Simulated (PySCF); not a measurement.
Gas-phase reaction: 2 SiH2 + HCl ⇌ SiH2Cl + SiH3

Method: PySCF energies plus ideal-gas RRHO corrections (1 bar). † marks an energy on the PBE0/def2-TZVP geometry and frequencies; other levels use their own. CCSD(T) freezes the core. Open shells (unrestricted): SiH2Cl (multiplicity 2), SiH3 (multiplicity 2); the rest are closed-shell singlets. SiH2Cl: computed as isolated molecules; such fragments, hydroxides, amides, oligomers or adducts are transient or little studied in the gas. CCSD(T) isn't extrapolated to the basis-set limit; its ΔH°(298 K) is -204.5 kJ in def2-SVP and -212.5 kJ in def2-TZVPP. The harmonic model lacks anharmonicity and excited electronic states, which grow with temperature; levels with a mode under 35 cm⁻¹ are left out.

```
level                ΔE electronic, kJ  ΔH°(298 K), kJ  ΔS°(298 K), J/K  ΔG°(2500 K), kJ
-------------------  -----------------  --------------  ---------------  ---------------
CCSD(T)/def2-SVP†                 -217            -204             -123               92
CCSD(T)/def2-TZVPP†               -225            -213             -123               84
PBE/def2-SVP                      -260            -248             -122               46
PBE/def2-TZVP†                    -261            -248             -123               48
LDA/def2-TZVP†                    -275            -263             -123               34
ωB97X-V/def2-TZVP†                -251            -239             -123               58
```
ΔH° is lowest at LDA/def2-TZVP† and highest at CCSD(T)/def2-SVP†. No reference value is set beside these.
